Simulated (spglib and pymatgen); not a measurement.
Tm₄CdPt: one structure

```
CELL_PARAMETERS angstrom
      0.00000     6.71198     6.71198
      6.71198     0.00000     6.71198
      6.71198     6.71198     0.00000
ATOMIC_POSITIONS crystal
  Tm 0.85312 0.85312 0.85312
  Tm 0.44064 0.85312 0.85312
  Tm 0.85312 0.44064 0.85312
  Tm 0.85312 0.85312 0.44064
  Tm 0.68972 0.68972 0.31028
  Tm 0.31028 0.68972 0.68972
  Tm 0.31028 0.31028 0.68972
  Tm 0.68972 0.31028 0.31028
  Tm 0.31028 0.68972 0.31028
  Tm 0.68972 0.31028 0.68972
  Tm 0.06399 0.06399 0.43601
  Tm 0.43601 0.06399 0.06399
  Tm 0.43601 0.43601 0.06399
  Tm 0.06399 0.43601 0.43601
  Tm 0.43601 0.06399 0.43601
  Tm 0.06399 0.43601 0.06399
  Cd 0.08190 0.08190 0.08190
  Cd 0.75430 0.08190 0.08190
  Cd 0.08190 0.75430 0.08190
  Cd 0.08190 0.08190 0.75430
  Pt 0.64345 0.64345 0.64345
  Pt 0.06965 0.64345 0.64345
  Pt 0.64345 0.06965 0.64345
  Pt 0.64345 0.64345 0.06965
```

Question: Compute the reciprocal basis b1, b2, b3 (a_i·b_j = 2π δ_ij).

Answer: rows in 1/Å:
```
-0.4681   0.4681   0.4681
 0.4681  -0.4681   0.4681
 0.4681   0.4681  -0.4681
```

Zone volume 0.4102 Å⁻³.

Question: How many irreducible k-points remain of a Γ-centred 6×6×6 mesh, with time reversal?

Answer: 16 of 216.

Coordinates from mp-1208037 of the Materials Project (computed, not measured). Analysis: spglib and pymatgen, 0.01 Å.
